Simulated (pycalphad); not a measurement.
Source of the numbers: pycalphad with the COST 507 light-alloy database (1999); pressure 1 atm. The data set is of 1999 and partly superseded. Diffusion is slow at the low end, where real alloys seldom reach equilibrium.

**Mg-4.92Zn-0.34Cu (at.%): equilibrium cooling sequence**

| T (K) | phases above | phases below |
|---|---|---|
| 880.3 | liquid | hcp + liquid |
| 680.9 | hcp + liquid | hcp + LAVES_C15 + liquid |
| 678.2 | hcp + LAVES_C15 + liquid | hcp + LAVES_C36 + liquid |
| 641.7 | hcp + LAVES_C36 + liquid | hcp + LAVES_C36 + MGZN |
| 616.7 | hcp + LAVES_C36 + MGZN | hcp + MGZN |

Changes were sought between steps of 25 K, so a narrower field can be missed.

Database names, with the compositions (at.%) that they take in these runs: LAVES_C36: Zn 50-54 Mg 34 Cu 12-17; MGZN: Mg 48 Zn 46-48 Cu 4-6.
